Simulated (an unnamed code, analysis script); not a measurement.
# Constrained moments in NaFeO2, part 2 of 2

Aim: the energy that it costs to turn one moment of NaFeO2 against the others.

unnamed code; PBEsol with U = 4.5 eV on Fe d (ortho-atomic projectors), PAW set soft_1 (files made for PBE).

So far, largest spin moment in the atom's sphere (μB): step 2 (collinear start 1: antiferro q=(0,1/2,1/2) +-) 3.82; step 3 (another cell shape, k-mesh 8×8×4, initial order antiferro …) 3.82; step 4 (another cell shape, k-mesh 4×8×8, initial order antiferro …) 3.88.

The database entry behind the starting cell differs from later determinations by our own check (an axis about 1.0 % short against later determinations), so it need not match the best structure at ambient conditions.

### 6. The batch

Level of this step: unnamed-code DFT on spinors, a batch of states with constrained moment directions; PBEsol+U, PAW set soft_1; PAW set soft_1 (unnamed code).

A canted state is in general not stationary, so a lock holds the direction of each moment by a field that the run finds for itself, with a floor under its size so that it cannot collapse. One batch solves all states on one mesh, so that their energies can be subtracted.

The input counts atoms from 0. Atom 3 (Fe) is the turned one, and with it all its lattice images.

The runs on spinors take the mesh 7×7×4.

File input.yaml:

```yaml
crystal:
  lattice:
    - [1.5093688722, 0.8714345246, 5.311356463]
    - [-1.5093688722, 0.8714345246, 5.311356463]
    - [0.0, -3.4857380986, 10.622712926]
  atoms:
    - { symbol: Na, position: [0.0, 0.0, 0.0] }
    - { symbol: Na, position: [0.0, 0.0, 0.5] }
    - { symbol: Fe, position: [0.5, 0.5, 0.25], spin: 3.82, spin_axis: [0.0, 0.0, 1.0] }
    - { symbol: Fe, position: [0.5, 0.5, 0.75], spin: 3.82, spin_axis: [0.0, 0.0, -1.0] }
    - { symbol: O, position: [0.778, 0.778, 0.389] }
    - { symbol: O, position: [0.778, 0.778, 0.889] }
    - { symbol: O, position: [0.222, 0.222, 0.111] }
    - { symbol: O, position: [0.222, 0.222, 0.611] }
kpoints:
  mp_grid: { grid: [7, 7, 4] }
hamiltonian:
  xc: pbesol
  hubbard:
    projectors: ortho-atomic
    sites: [{ species: Fe, l: d, u_eff: 4.5 }]
  pseudopotentials: { kind: paw, paw: { folder: soft_1 }, xc_functional: pbe }
scf:
  occupations: { method: fermi_dirac, width: 0.05 }
  max_iter: 120
  convergence: { dr2_threshold: 1.0e-08 }
basis:
  ecutwfc: 420.0
magnetization:
  noncollinear: true
magnetic_configurations:
  lock: { kind: ray, floor_fraction: 0.25 }
  seed: rotate
  angular_fan:
    site: 3
    rotation_axis: [0, 1, 0]
    angles_deg: [0, 30, 60, 90, 135, 180]
checkpoint:
  read: start
```

The run is started by

```sh
$ dft run input.yaml --threads 4 --pin off --max-ram 11264MiB --backend cpu --events-out ev --progress --plain --runs-dir out
```

Numbers of over 12 decimals in the logs are rounded to 6 here.

The program printed:

```text
Warning: checkpoint.read: spin treatment differs: saved collinear, current noncollinear; the saved charge density seeds this run and the saved magnetisation is carried along the axis that this deck's starting moments share; the saved density holds an absolute magnetisation of 8.9e0 μB; saved orbitals are not carried; the saved PAW projector densities are carried along that axis; the saved DFT+U occupations are carried along that axis
[...]
davidson cushion auto → off  (block headroom 16 ≥ Hubbard manifold empty extent 8; pin scf.eigensolver.cushion to override)
Crystal: 8 atoms, lattice volume = 83.833 Å³
Basis set: ecut = 420 eV, 1629 PW (Γ), FFT grids on a1−a2, a2, −a1−a2+a3
Bands: 90, of which v1, the nominal top of the filled ones, is band 74 counted from 1 (73 counted from 0)
Symmetry: 4 space group operations
k-points: 99 of 196 (irreducible under 2 space group operations)
[...]
Starting moments: Σ|m| = 7.64 μB on 2 of 8 sites; this step starts from the density that it was given
[...]
iter 1 solved again at ethr=1.68e-6 eV; its pass at ethr=1.00e-1 eV (dr2=1.25e-3 eV) is discarded
SCF iter   1: F=-14088.901094 eV  HF=-14088.901094 eV  |F-HF|=4.93e-8  |Δ(HF+E_count)|=         —  Δρ=1.49e-5  dr2=9.68e-8  dr2_m=3.24e-9  ethr=1.68e-6  |M|=8.55e-13 ∫|m|=8.86e0 μB  |m|>n=0.0e0 m-floor=0.0e0 τ_xc=5.8e-11 mc-row=0.0e0  β_m=0.30  ⟨swp⟩=16.4  Hψ=78869  notcnv=41  reapply=73
eigensolver tolerance schedule: the retry pair's looser diagonalisation over-reported the residual by 12864.70 of it (diagonalisation noise at 0.28 of the residual, at the tolerance the schedule requests for it); recorded, not acted on — ethr = c·dr2/N_el stays at c = 1.0e-1
[...]
spin=Noncollinear: Resta preconditioning applied to the charge; magnetization (m_x, m_y, m_z) channels mix plain (no charge-response kernel on spin).
SCF iter   2: F=-14088.901095 eV  HF=-14088.901095 eV  |F-HF|=5.22e-9  |Δ(HF+E_count)|=   7.68e-7  Δρ=8.05e-6  dr2=2.01e-8  dr2_m=2.13e-9  ethr=1.31e-10  |M|=3.56e-10 ∫|m|=8.86e0 μB  |m|>n=0.0e0 m-floor=0.0e0 τ_xc=5.1e-9 mc-row=0.0e0  β_m=0.30  ⟨swp⟩=5.0  Hψ=33090  notcnv=0
SCF iter   3: F=-14088.901095 eV  HF=-14088.901095 eV  |F-HF|=7.57e-9  |Δ(HF+E_count)|=   4.98e-9  Δρ=5.42e-6  dr2=6.58e-9  dr2_m=1.31e-9  ethr=2.72e-11  |M|=6.55e-12 ∫|m|=8.86e0 μB  |m|>n=0.0e0 m-floor=0.0e0 τ_xc=4.2e-11 mc-row=0.0e0  ⟨swp⟩=2.0  Hψ=16236  notcnv=0
SCF 1 converged in 3 iterations: F = -14088.901095 eV  dr2 = 6.58e-9
[...]
── magnetic configuration reference member: converged ──
── magnetic configuration member 1/6: fan3.0 ──
[...]
SCF 1 converged in 3 iterations: F = -14088.901095 eV  dr2 = 7.30e-9
── member 1 fan3.0: converged ──
── magnetic configuration member 2/6: fan3.30 ──
Symmetry: 2 space group operations
k-points: 99 of 196
[...]
SCF 1 converged in 12 iterations: F = -14088.888978 eV  dr2 = 6.45e-9
── member 2 fan3.30: converged ──
── magnetic configuration member 3/6: fan3.60 ──
[...]
Constraint outer step 1 at iter 14: max|Δm| = 1.08e-2 μB  λ_eff = 1.000 eV/μB²  [c0 t0: gradient δμ = +2.169e-2 eV/μB]
[...]
SCF 1 converged in 21 iterations: F = -14088.854366 eV  dr2 = 2.33e-9
[...]
── member 3 fan3.60: converged ──
── magnetic configuration member 4/6: fan3.90 ──
[...]
SCF 1 converged in 21 iterations: F = -14088.804702 eV  dr2 = 8.50e-10
── member 4 fan3.90: converged ──
── magnetic configuration member 5/6: fan3.135 ──
[...]
SCF 1 converged in 21 iterations: F = -14088.728169 eV  dr2 = 3.18e-9
── member 5 fan3.135: converged ──
── magnetic configuration member 6/6: fan3.180 ──
[...]
SCF 1 converged in 10 iterations: F = -14088.693708 eV  dr2 = 3.69e-9
── member 6 fan3.180: converged ──
SCF converged after 3 iterations
Stability not checked: this state was not tested for a lower state beside it, because a magnetisation constraint still acts at the end of the SCF (magnetization_constraint; see scf.lower_state_search)
Magnetization: |M| = 0.0000 μB,  M = (-0.0000, +0.0000, -0.0000) μB
Absolute magnetization: 8.8741 μB (∫|m|, with the PAW one-centre terms)
  site 0: m = (+0.0000, -0.0000, +0.0000) μB, |m| = 0.0000 μB  (R = 1.03 Å)
  site 1: m = (+0.0000, +0.0000, -0.0000) μB, |m| = 0.0000 μB  (R = 1.03 Å)
  site 2: m = (-0.0000, -0.0000, +3.8164) μB, |m| = 3.8164 μB  (R = 0.81 Å)
  site 3: m = (-0.0000, +0.0000, -3.8164) μB, |m| = 3.8164 μB  (R = 0.81 Å)
  site 4: m = (+0.0000, -0.0000, +0.0838) μB, |m| = 0.0838 μB  (R = 0.81 Å)
  site 5: m = (+0.0000, +0.0000, -0.0838) μB, |m| = 0.0838 μB  (R = 0.81 Å)
  site 6: m = (+0.0000, -0.0000, +0.0838) μB, |m| = 0.0838 μB  (R = 0.81 Å)
  site 7: m = (+0.0000, +0.0000, -0.0838) μB, |m| = 0.0838 μB  (R = 0.81 Å)
--- Magnetisation constraints (ε_frz = 1.0e-4 eV) ---
  site  kind           target                      achieved (μB)             |Δ|max (μB)  g (eV/μB)                     λ_eff  esc  ok   flags
  2     per_site_axis  ê (+0.000, +0.000, +1.000)  (-0.000, -0.000, +3.816)  1.06e-11     (-2.1e-11, -6.6e-12, +0.0e0)  1.000  0    yes
  3     per_site_axis  ê (+0.000, +0.000, -1.000)  (-0.000, +0.000, -3.816)  1.06e-11     (-2.1e-11, +6.6e-12, +0.0e0)  1.000  0    yes
Free energy (F): -14088.901095 eV
[...]
Internal energy: -14088.901095 eV  (E = F + TS)
E sigma→0 (E₀):  -14088.901095 eV
Entropy (-TS):   -0.000000 eV (-0.000 meV/atom)
Fermi energy:    10.592978 eV
[...]
--- Hubbard shell moments (per corrected site; Tr N, ν in electrons; μ in μ_B) ---
  shell 0: Tr N=5.8992  μ_S=(+0.0000, +0.0000, +4.0406)  μ_L=(+0.0000, +0.0000, +0.0000)  μ=(+0.0000, +0.0000, +4.0406)  ν=0.0000 along (+0.000, +0.000, +1.000)
  shell 1: Tr N=5.8992  μ_S=(+0.0000, -0.0000, -4.0406)  μ_L=(+0.0000, -0.0000, -0.0000)  μ=(+0.0000, -0.0000, -4.0406)  ν=0.0000 along (+0.000, -0.000, -1.000)
--- Band table (eV; the first three rows and the last of 99) ---
  k-point 0: bands = [... 70 lower, 9.2816, 9.2816, 9.4388, 9.4388, 11.5323, 11.5323, 11.8430, 11.8430, ... 12 higher]
  k-point 1: bands = [... 70 lower, 8.9987, 8.9987, 9.6526, 9.6526, 11.5308, 11.5308, 11.9176, 11.9176, ... 12 higher]
  k-point 2: bands = [... 70 lower, 8.3688, 8.3688, 9.8520, 9.8520, 11.4818, 11.4818, 11.8146, 11.8146, ... 12 higher]
  k-point 98: bands = [... 70 lower, 8.6218, 8.6218, 9.4278, 9.4278, 11.5780, 11.5780, 11.8597, 11.8597, ... 12 higher]
Occupation matrices written to <dir>
--- Magnetic configurations: 6 members + reference (common group order 2, 99 k-points under it; ray lock λ = 1 eV/μ_B², moment radius default, seed rotate, symmetry detected) ---
  F: the free energy, without the constraint's penalty, at the texture the member reached; Δ(F+E_count)@target: (F + electron-count term + first-order target correction) against the reference's — the energy at the target texture, the difference a fit consumes
  member                      status             F (eV) Δ(F+E_count)@target (meV)  max|Δm| μB  max|g| eV/μB  outer  esc   |G|
  reference                converged     -14088.9010949                    +0.000    1.06e-11      2.13e-11      0    0     4
  fan3.0                   converged     -14088.9010948                    +0.000    1.17e-10      2.34e-10      0    0     4
  fan3.30                  converged     -14088.8889776                   +12.261     6.00e-3       1.20e-2      0    0     2
[...]
fan3.135                 converged     -14088.7281691                  +172.923     4.67e-5       2.10e-2      1    0     2
  fan3.180                 converged     -14088.6937078                  +207.387    1.71e-15      3.42e-15      0    0     4
  no lower state was looked for behind 7 of the runs: none is made under a magnetisation constraint held to the close
```

It took 8.5 min on 4 threads of Arm Neoverse V1, shared host; peak memory 1.6 GiB; 34 min of CPU time.

The batch gives an energy and a set of moments for each member that converges.

### 7. Energies against angle

All numbers here come from the batch. Energies are free energies plus the run's first-order correction to the targets, less the reference.

```
angle (°)  energy (meV a cell)  turned moment (μB)
        0                 0.00               3.816
       30                12.26               3.820
       60                46.73               3.829
       90                96.39               3.843
      135               172.92               3.867
      180               207.39               3.879
```

A fit E(θ) = A (1 − cos θ) + B sin²θ to the 5 turned states whose moment kept its size within 15 % gives A = 104 meV and B = -7.10 meV, with an r.m.s. miss of 0.23 meV. A > 0 favours the reference's alignment.

### 8. Outcome

| Property | Result |
| --- | --- |
| energy at 180° | 207 meV a cell |
| turned moment | 3.82 μB at 0°, 3.88 μB at 180° |
| bilinear term A | 104 meV |
| biquadratic term B | -7.10 meV |

Every turn costs energy, 207 meV a cell at 180°, so the antiferromagnetic reference is stable against this one rotation; no orders other than those typed and the 180° state were run. The turned moment keeps its size within 1.6 %. The biquadratic term is 6.9 % of the bilinear one, so a Heisenberg term alone is not enough; B < 0 softens the collinear states, though not enough for a canted minimum. With two magnetic atoms a cell and E = −Σ J e·e over ordered pairs, the couplings of one atom to all images of the other sum to -51.8 meV. Spin–orbit coupling is switched off, and couplings of the turned atom to its own lattice images don't enter, since these turn with it.

[Logs and program files are shortened in this print: banners, set-up blocks, solver, clock and traceback lines can be left out without a mark of their own.]

[Logs are printed without paths, hosts, clocks, repeated set-up lines and the standing remarks that a program may print on its own settings, such as how far it seeks lower states.]

[Hosts, paths, dates, database ids (printed as entryN), source tags and the programs' standing remarks are cut or masked in the printed files.]
